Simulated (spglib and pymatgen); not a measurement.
Space group P6₃/mmc (No. 194); a = 8.2632 Å, b = 8.2632 Å, c = 5.1964 Å, α = 90.00°, β = 90.00°, γ = 120.00°

| atom | site | symmetry | x | y | z |
|---|---|---|---|---|---|
| Rb | 2d | -6m2 | 0.6667 | 0.3333 | 0.2500 |
| Tl | 6h | mm2 | 0.1358 | 0.2716 | 0.2500 |

In the conventional cell, repeated periodically, the Rb atom at (0.6667, 0.3333, 0.2500) of the first cell is removed; no atom relaxes.

Q: Which space group has the crystal after this change?

A: Hexagonal, point group -6m2 (order 12, from 24), Pearson symbol hP7. Sites in one of the equivalent settings:

Space group P-6m2 (No. 187); a = b = 8.263 Å, c = 5.196 Å, α = β = 90.00°, γ = 120.00°

```
atom  site  symmetry       x       y       z
----  ----  --------  ------  ------  ------
Rb      1d      -6m2  0.3333  0.6667  0.5000
Tl      3j       mm2  0.1358  0.2716  0.0000
Tl      3k       mm2  0.2716  0.1358  0.5000
```

Coordinates from mp-867797 of the Materials Project (computed, not measured). By spglib and pymatgen, symprec 0.01 Å.
